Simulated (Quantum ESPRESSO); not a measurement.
```xyz
9
Lattice="9.2281 0.0000 0.0000 -4.6140 7.9918 0.0000 0.0000 0.0000 5.0373" Properties=species:S:1:pos:R:3 pbc="T T T"
Ba     0.0000     5.3278     2.5186
Ba     4.6140     2.6639     2.5186
Sr     0.0000     0.0000     0.0000
I     -2.7489     4.7612     0.0000
I      5.4978     0.0000     0.0000
I      1.8651     3.2305     0.0000
I     -1.1577     2.0051     2.5186
I      2.3153     0.0000     2.5186
I      3.4564     5.9866     2.5186
```
Geometry: a computed entry of the Materials Project; it was not checked against measured cells. It is Ba2SrI6 in P-62m; whether this form has been observed was not checked. Stability against distortions was not tested.

A lattice sum over point charges, one formal value an element (Ba +2, Sr +2, I -1), with no Sternheimer factor, costs far less than a self-consistent run. Taken along the main axis of each site's self-consistent tensor, it gives:

```json
[
 {"site": "Ba (atoms 1, 2)", "V along that axis, point charges (a.u.)": "0.005"},
 {"site": "Sr (atom 3)", "V along that axis, point charges (a.u.)": "-0.003"},
 {"site": "I2 (atoms 7, 8, 9)", "V along that axis, point charges (a.u.)": "0.006"}
]
```

Q: How do the values of a PBE PAW density (pw.x of a modified build of Quantum ESPRESSO, JTH datasets) with the all-electron reconstruction of Petrilli and co-workers compare?

A: 
```
site  Vzz, PAW (a.u.)  PAW over point charges
----  ---------------  ----------------------
Ba              0.580                     110
Sr             -0.258                       –
I2              0.477                      75
```
  Cores are frozen. Ba, Sr, I had no test against all-electron runs. Spin–orbit coupling is left out, a limit on Ba, I. Where η passes 0.9 the sign of Vzz means little.
